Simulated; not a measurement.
DFT, PBE, plane waves, the program's default PAW files: diamond-structure Si with a vacancy, atoms displaced (Si63), unrelaxed at the host's lattice constant, 63 atoms. Basis and mesh were picked for this test and aren't claimed converged.

```yaml
cell: 10.86, 10.86, 10.86 Å; 90, 90, 90°
distance_to_the_nearest_atom: 2.25 to 2.36 Å
task: single point
k mesh: 2×2×2
hamiltonian.xc: pbe
kind_of_files: paw
scf.occupations.method: gaussian
scf.occupations.width: 0.05 eV
output.forces: true
memory maximum (--max-ram): 200GiB
accuracy: medium (default)
basis.precision: auto (default)
basis.xc_grid: 2 (default)
scf.eigensolver.kind: auto (default)
scf.mixing.algorithm: auto (default)
scf.mixing.preconditioner: auto (default)
scf.convergence.dr2_threshold: 1e-06 (default)
scf.lower_state_search: light (default)
k-points after symmetry: 8
bands_at_the_start: 189
electrons: 252
plane waves at Γ: 25173
cutoff (eV): 420
FFT grid: 75×75×75
symmetry_operations: 1
```

It runs on a single node (Arm Neoverse V2, 96 cores on 1 socket, no SMT, 1 L3 cache group).

Times are wall-clock medians of two to five runs, from launch to exit, with nothing else on the machine. Processes are pinned to neighbouring cores unless said otherwise. Build: release build for Arm (Neoverse V2), one process with threads. Other compilers and libraries give other times. Scratch files lie in a memory file system.

All on 32 threads. Base settings, kept where nothing else is said:  (scf.initial_density.chi_scale, scf.initial_density.normalization, kpoints.initial_grid not set). The candidates, on 32 cores each, agree within 1.0 meV/atom in energy, 10 meV/Å in forces (largest component):
A. the base settings
B. scf.initial_density.chi_scale = 0, scf.initial_density.normalization = cell
C. scf.initial_density.chi_scale = 0.1
D. kpoints.initial_grid = auto

Question: Which choice gives the shortest wall time?

Answer: A (the base settings), 4.9 s. At the other end D takes 1.3× as long.

| candidate | wall time | repeats | SCF iterations (all cycles of the run, searches included) |
|---|---|---|---|
| A | 4.9 s | 3 runs within 1 % | 8 |
| C | 5.4 s | 3 runs within 1 % | 9 |
| B | 5.4 s | 3 runs within 1 % | 9 |
| D | 6.4 s | 3 runs within 1 % | 17 |

From the slowest to the fastest: The largest move is in band solves (diag): 4.8 s to 3.7 s. The band solves carry the change: the iterations make 29523 against 22894 applications of H to a band, at 0.16 against 0.16 ms of diag time each.

Keys are those of the program.
